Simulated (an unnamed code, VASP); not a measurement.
# Cross-check of HC2 (H-CC-H chair under graphene, AB) between VASP and the unnamed code, part 2 of 2

Wanted: the spread between two codes on one cell, functional and k mesh. Of the first pair: The structure shown is the start of the unnamed-code relaxation below; VASP solves that cell, so the two are compared at the walk's first step.

VASP 6.6.1 and the unnamed code.

So far: The starting structure; the unnamed code: relaxation, PBE with D3(BJ); VASP: single point, PBE with D3(BJ), start cell, pair 1.

### 3. VASP: single point, PBE with D3(BJ), start cell, pair 1 (continued)

Level of this step: PBE with D3(BJ); plane waves and PAW (H, C) (VASP).

Numbers of over 12 decimals in the logs are rounded to 6 here.

Parts of OUTCAR (step 3):

```text
ion  position               nearest neighbor table
   1  0.667  0.333  0.259-   3 1.07
   2  0.333  0.667  0.335-   4 1.07
   3  0.667  0.333  0.290-   1 1.07   4 1.52   4 1.52   4 1.52
   4  0.333  0.667  0.304-   2 1.07   3 1.52   3 1.52   3 1.52
   5  0.000  0.000  0.417-   6 1.44   6 1.44   6 1.44
   6  0.667  0.333  0.417-   5 1.44   5 1.44   5 1.44

  LATTYP: Found a hexagonal cell.
 ALAT       =     2.4875000000
 C/A-ratio  =    13.9671690452

 Subroutine GETGRP returns: Found  6 space group operations
 (whereof  6 operations were pure point group operations)

The static configuration has the point symmetry C_3v.

 Found     37 irreducible k-points:

   k-points           NKPTS =     37   k-points in BZ     NKDIM =     37   number of bands    NBANDS=     15

   dimension x,y,z NGX =    20 NGY =   20 NGZ =  270
   dimension x,y,z NGXF=    40 NGYF=   40 NGZF=  540

   ENCUT  =  520.0 eV  38.22 Ry    6.18 a.u.   4.63  4.63 64.60*2*pi/ulx,y,z

   NELECT =      18.0000    total number of electrons

 k-points in reciprocal lattice and weights: Automatic mesh
   0.00000000  0.00000000  0.00000000       0.003
   0.05555556  0.00000000  0.00000000       0.019
   0.11111111  0.00000000  0.00000000       0.019
   0.16666667  0.00000000  0.00000000       0.019
   0.22222222  0.00000000  0.00000000       0.019
   0.27777778  0.00000000  0.00000000       0.019
   0.33333333  0.00000000  0.00000000       0.019
   0.38888889  0.00000000  0.00000000       0.019
   0.44444444  0.00000000  0.00000000       0.019
[...]
0.33333333  0.27777778  0.00000000       0.037
   0.33333333  0.33333333  0.00000000       0.006

 dipolmoment           0.000000      0.000000      0.007936 electrons x Angstroem

 average (electrostatic) potential at core
       1 -39.8957       2 -39.8662       3 -56.1423       4 -56.1271       5 -57.9192
       6 -57.9187

 E-fermi :  -2.3870

 k-point     1 :       0.0000    0.0000    0.0000
  band No.  band energies     occupation
    ...
      5      -6.1717      2.00000
      6      -5.4878      2.00000
      7      -5.4878      2.00000
      8      -2.3907      1.03734
      9      -2.3907      1.03712
     10       0.6811      0.00000
     11       1.2675      0.00000
     12       1.7031      0.00000
     13       1.9528      0.00000
     14       2.3496      0.00000
    ...

 k-point     2 :       0.0556    0.0000    0.0000
  band No.  band energies     occupation
    ...
      5      -6.1376      2.00000
      6      -5.7830      2.00000
      7      -5.6399      2.00000
      8      -2.7675      1.99901
      9      -2.5502      1.92646
     10       0.7763      0.00000
     11       1.3590      0.00000
     12       1.8027      0.00000
     13       2.0523      0.00000
     14       2.4487      0.00000
    ...

 k-point     3 :       0.1111    0.0000    0.0000
  band No.  band energies     occupation
    ...
      5      -6.5925      2.00000
      6      -6.0451      2.00000
      7      -6.0442      2.00000
      8      -3.7566      2.00000
      9      -2.9700      1.99998
     10       1.0577      0.00000
     11       1.6311      0.00000
     12       2.1012      0.00000
     13       2.3501      0.00000
     14       2.7447      0.00000
    ...

 Edisp (eV)   -0.54123

  Total       0.38851     0.38851     1.73712     0.00000     0.00000     0.00000
  in kB       3.34338     3.34338    14.94897     0.00000     0.00000     0.00000
  external pressure =        7.21 kB  Pullay stress =        0.00 kB

  energy-cutoff  :      520.00
  volume of cell :      186.18
      direct lattice vectors                 reciprocal lattice vectors
     2.487500000  0.000000000  0.000000000     0.402010050  0.232100631  0.000000000
    -1.243750000  2.154238000  0.000000000     0.000000000  0.464201263  0.000000000
     0.000000000  0.000000000 34.743333000     0.000000000  0.000000000  0.028782501

 POSITION                                       TOTAL-FORCE (eV/Angst)
 -----------------------------------------------------------------------------------
      1.24375      0.71808      9.00000         0.000000     -0.000000     -1.165320
      0.00000      1.43616     11.64667         0.000000     -0.000000      1.131918
      1.24375      0.71808     10.07000        -0.000000     -0.000000      2.257448
      0.00000      1.43616     10.57667         0.000000      0.000000     -2.195582
      0.00000      0.00000     14.47167        -0.000000     -0.000000     -0.014440
      1.24375      0.71808     14.47167        -0.000000      0.000000     -0.014025
 -----------------------------------------------------------------------------------
    total drift:                               -0.000001      0.000064      0.000103

  FREE ENERGIE OF THE ION-ELECTRON SYSTEM (eV)
  ---------------------------------------------------
  free  energy   TOTEN  =       -44.4931904043 eV

  energy  without entropy=      -44.4918385536  energy(sigma->0) =      -44.49251448

 vacuum level on the upper side and lower side of the slab         1.900         1.632

 total charge
# of ion       s       p       d       tot
------------------------------------------
    1        0.678   0.049   0.000   0.728
    2        0.678   0.050   0.000   0.728
    3        0.843   1.795   0.000   2.639
    4        0.843   1.796   0.000   2.639
    5        0.856   1.761   0.000   2.618
    6        0.856   1.761   0.000   2.618
--------------------------------------------------
tot          4.756   7.213   0.000  11.969

[... 3 further parts left out ...]
```

### 4. Side by side

Known differences besides the potentials themselves: the unnamed code cuts the interaction across the vacuum, VASP repeats the sheet with a dipole correction (LDIPOL); the cutoff is 420 eV in the unnamed code and 520 eV in VASP. Total energies have different zeros and are not compared.

Forces (eV/Å; atoms numbered as in POSCAR):

```csv
atom,"unnamed code x, y, z","VASP x, y, z"
H1,"0.000, 0.000, -1.140","0.000, 0.000, -1.165"
H2,"0.000, 0.000, 1.107","0.000, 0.000, 1.132"
C3,"0.000, 0.000, 2.270","0.000, 0.000, 2.257"
C4,"0.000, 0.000, -2.208","0.000, 0.000, -2.196"
C5,"0.000, 0.000, -0.015","0.000, 0.000, -0.014"
C6,"0.000, 0.000, -0.014","0.000, 0.000, -0.014"
```

The forces differ by 9.4 meV/Å r.m.s., which is 1.1 % of the r.m.s. force of 0.835 eV/Å (both taken over all components). Where the cell holds vacuum, a pressure given here is an average over it and none of the material.

### 5. The unnamed code: relaxation, PBE with D3(BJ)

This run makes the geometry at which the two programs are then compared.

The structure compared here is the end of the unnamed-code relaxation.

This is the run of step 2 again, met here at its other cell.

### 6. VASP: single point, PBE with D3(BJ), relaxed cell, pair 2

The same cell, functional, mesh and smearing now go to VASP, with its own data sets.

INCAR

```
SYSTEM = HC2
PREC = Accurate
ENCUT = 520
EDIFF = 1E-06
NELM = 120
ISMEAR = -1
SIGMA = 0.05
LREAL = .FALSE.
ALGO = Normal
GGA = PE
IVDW = 12
NBANDS = 15
LORBIT = 11
LWAVE = .FALSE.
LCHARG = .FALSE.
ISIF = 2
LDIPOL = .TRUE.
IDIPOL = 3
DIPOL = 0.5 0.5 0.337
LVHAR = .TRUE.
LASPH = .TRUE.
GGA_COMPAT = .FALSE.
NELMDL = -8
KPAR = 2
```

POSCAR

```
HC2
1.0
    2.4924491944      0.0000000000      0.0000000000
   -1.2462245972      2.1585243200      0.0000000000
    0.0000000000      0.0000000000     34.7433333324
H C
2 4
Direct
    0.6666666667      0.3333333333      0.2597608237
    0.3333333333      0.6666666667      0.3369083790
    0.6666666667      0.3333333333      0.2916828514
    0.3333333333      0.6666666667      0.3050358217
    0.0000000000      0.0000000000      0.4140990048
    0.6666666667      0.3333333333      0.4140999945
```

KPOINTS

```
Automatic mesh
0
Gamma
18 18 1
0 0 0
```

The projector-augmented-wave data sets are H and C (PBE family, release 64).

On the command line:

```bash
mpirun -np 2 vasp_std
```

Output:

```text
[... set-up lines as in an earlier step ...]
 entering main loop
       N       E                     dE             d eps       ncg     rms          rms(c)
DAV:   1     0.145264830384E+03    0.14526E+03   -0.69899E+03  1126   0.898E+02
DAV:   2    -0.283172403864E+02   -0.17358E+03   -0.15151E+03  1707   0.199E+02
DAV:   3    -0.467025830256E+02   -0.18385E+02   -0.18317E+02  1376   0.813E+01
DAV:   4    -0.471127618475E+02   -0.41018E+00   -0.40886E+00  1592   0.150E+01
[...]
DAV:  24    -0.440119446966E+02   -0.33119E-05   -0.62569E-08  1066   0.105E-03    0.174E-04
DAV:  25    -0.440119462189E+02   -0.15223E-05   -0.52720E-08  1024   0.771E-04    0.817E-05
DAV:  26    -0.440119469793E+02   -0.76037E-06   -0.10799E-08  1080   0.432E-04
   1 F= -.44561518E+02 E0= -.44560932E+02  d E =-.117073E-02
```

Hardware: 2 MPI ranks of Intel Xeon Platinum 8375C at 2.90GHz (Ice Lake), shared host.

From OUTCAR (step 6):

```text
 Edisp (eV)   -0.54957

  Total       0.10776     0.10776     0.02127     0.00000     0.00000     0.00000
  in kB       0.92364     0.92364     0.18232     0.00000     0.00000     0.00000
  external pressure =        0.68 kB  Pullay stress =        0.00 kB

 POSITION                                       TOTAL-FORCE (eV/Angst)
 -----------------------------------------------------------------------------------
      1.24622      0.71951      9.02496         0.000000     -0.000000     -0.027685
     -0.00000      1.43902     11.70532         0.000000     -0.000000      0.027853
      1.24622      0.71951     10.13403         0.000000     -0.000000     -0.007327
     -0.00000      1.43902     10.59796         0.000000     -0.000000      0.007173
      0.00000      0.00000     14.38718        -0.000000      0.000000     -0.000010
      1.24622      0.71951     14.38721        -0.000000      0.000000     -0.000005
 -----------------------------------------------------------------------------------
    total drift:                               -0.000001      0.000001     -0.000264

  FREE ENERGIE OF THE ION-ELECTRON SYSTEM (eV)
  ---------------------------------------------------
  free  energy   TOTEN  =       -44.5615176536 eV

  energy  without entropy=      -44.5603469247  energy(sigma->0) =      -44.56093229

[... 1 part as in an earlier step ...]

[... 2 further parts left out ...]
[key lines of the parts left out:]
E-fermi :  -2.6284
```

### 7. Side by side

The largest component of a force difference here is 29 meV/Å. Where the cell holds vacuum, a pressure given here is an average over it and none of the material.

### 8. Outcome

- r.m.s. force difference (single point, PBE with D3(BJ), start cell, pair 1): 1.1 % of the r.m.s. force
- r.m.s. force difference (single point, PBE with D3(BJ), relaxed cell, pair 2): 9.7 meV/Å

**Reading.** The r.m.s. force difference is 9.7 meV/Å (single point, PBE with D3(BJ), relaxed cell, pair 2), within the 12 meV/Å picked in this series as the mark of a large difference. How closely two codes agree says nothing of how well the functional describes the real material.

[Lines on the potential files, build, host, timing and source positions are cut from VASP's logs without a mark.]

[Logs are printed without paths, hosts, clocks, repeated set-up lines and the standing remarks that a program may print on its own settings, such as how far it seeks lower states.]

[Hosts, paths, dates, database ids (printed as entryN), source tags and the programs' standing remarks are cut or masked in the printed files.]

[VASP runs that did not converge can be left out without a line of their own.]
